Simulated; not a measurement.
DFT, PBE, plane waves, the program's default PAW files, spin-polarised: LaSiNi, supercell, atoms displaced (from the phase in space group 109, mp-7030) (Si4Ni4La4), 12 atoms, spin-polarised from a ferromagnetic start (2 μB on Ni), ending non-magnetic. Basis and mesh were picked for this test and aren't claimed converged.

| Item | Result |
|---|---|
| cell | 15.17, 7.59, 7.59 Å; 148, 148, 45.9° |
| distance to the nearest atom | 2.30 to 3.08 Å |
| task | single point |
| k mesh | 2×4×6 |
| hamiltonian.xc | pbe |
| kind of files | paw |
| scf.occupations.method | fermi_dirac |
| scf.occupations.width | 0.05 eV |
| output.forces | true |
| magnetization.spin_polarized | true |
| binding of workers (--pin) | off |
| k-point pools (--kpoint-pools) | 1 |
| memory maximum (--max-ram) | 8GiB |
| accuracy | medium (default) |
| basis.precision | auto (default) |
| basis.xc_grid | 2 (default) |
| scf.eigensolver.kind | auto (default) |
| scf.convergence.dr2_threshold | 1e-07 (default) |
| scf.lower_state_search | light (default) |
| k-points after symmetry (for each spin) | 28 |
| bands at the start | 84 |
| electrons | 132 |
| plane waves at Γ | 4725 |
| cutoff (eV) | 420 |
| FFT grid | 60×30×54 |
| symmetry operations | 1 |

Settings of this run: scf.mixing.algorithm = auto, scf.mixing.preconditioner = none; 4 threads.

| iteration | dr2 (eV) | Hψ |
|---|---|---|
| 1 | 4.44e1 | 18630 |
| 2 | 6.39e1 | 14230 |
| 3 | 4.44e-1 | 12142 |
| 4 | 6.57e-1 | 9447 |
| 5 | 3.72e-1 | 8084 |
| 6 | 3.27e-1 | 12562 |
| 7 | 5.35e-2 | 8989 |
| 8 | 2.11e-2 | 8797 |
| 9 | 2.18e-2 | 8536 |
| 10 | 4.63e-3 | 7303 |
| 11 | 3.80e-3 | 7502 |
| 12 | 3.64e-4 | 6379 |
| 13 | 1.00e-3 | 7834 |
| 14 | 4.50e-4 | 6578 |
| 15 | 1.90e-4 | 6722 |
| 16 | 9.97e-5 | 7043 |
| 17 | 1.04e-4 | 7166 |
| 18 | 1.25e-5 | 6515 |
| 19 | 1.38e-6 | 7437 |
| 20 | 2.59e-6 | 7531 |
| 21 | 1.54e-6 | 7433 |
| 22 | 7.86e-7 | 6662 |
| 23 | 3.29e-7 | 6640 |
| 24 | 1.54e-7 | 6797 |
| 25 | 2.52e-7 | 6939 |
| 26 | 5.97e-8 | 6679 |
| 27 | 4.80e-9 | 6678 |
| 28 | 2.66e-9 | 6796 |
| 29 | 2.97e-8 | 21615 |
| 30 | 1.19e-8 | 10758 |
| 31 | 3.67e-9 | 9361 |

It converged after 31 SCF iterations (all cycles of the run, searches included).

Question: The cycle is slow. Which setting should be changed?

Answer: Several could match; the one computed here: scf.mixing.preconditioner = ldos (16 SCF iterations (all cycles of the run, searches included)) or scf.mixing.preconditioner = auto (default) (17 SCF iterations (all cycles of the run, searches included)) or scf.mixing.preconditioner = kerker (17 SCF iterations (all cycles of the run, searches included)), all else kept. The other changes of this size gave: scf.mixing.preconditioner = kerker_dos (18); scf.mixing.preconditioner = local_kerker (19); scf.mixing.algorithm = broyden (28); scf.mixing.preconditioner = resta (31). The first change moves the result by: energy under 0.001 meV/atom, forces (largest component) 0.017 meV/Å, magnetization under 0.001 μB/atom, absolute magnetization under 0.001 μB/atom. Counts are of single runs.

Keys are those of the program.
